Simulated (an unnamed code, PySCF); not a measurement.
Gas-phase reaction in SMILES: C1[C@H]2C[C@@H]12 + 6 C (CH4) -> 5 CC (C2H6)
Each molecule is optimised on its own at B3LYP-D3(BJ)/def2-TZVP (unnamed code).

Wanted: bond separation energy (enthalpy at 298 K, with B3LYP-D3(BJ) rigid-rotor harmonic-oscillator terms from PySCF), in kcal/mol. Valence correlation only, unless marked. No spin-orbit coupling. No relativistic terms. CBS(X,Y): correlation extrapolated as X^-3; Hartree-Fock from the larger set. [CCSD(T)-MP2]/basis is that difference in the basis named.

RI-MP2/CBS(cc-pVTZ,cc-pVQZ)+[CCSD(T)-MP2]/cc-pVTZ (unnamed code) gives -48.4 kcal/mol.

### Question
Another calculation gave -47.0 kcal/mol. Which level was it?
A. LC-wPBE/def2-TZVPD (unnamed code)
B. revPBE/def2-TZVPD (unnamed code)
C. PBE-QIDH/def2-TZVPD (unnamed code)
D. M06-2X/def2-TZVPD (PySCF)

### Answer
A, LC-wPBE/def2-TZVPD (unnamed code). The others give -43.9 (M06-2X), -49.8 (PBE-QIDH), -39.1 (revPBE) kcal/mol.
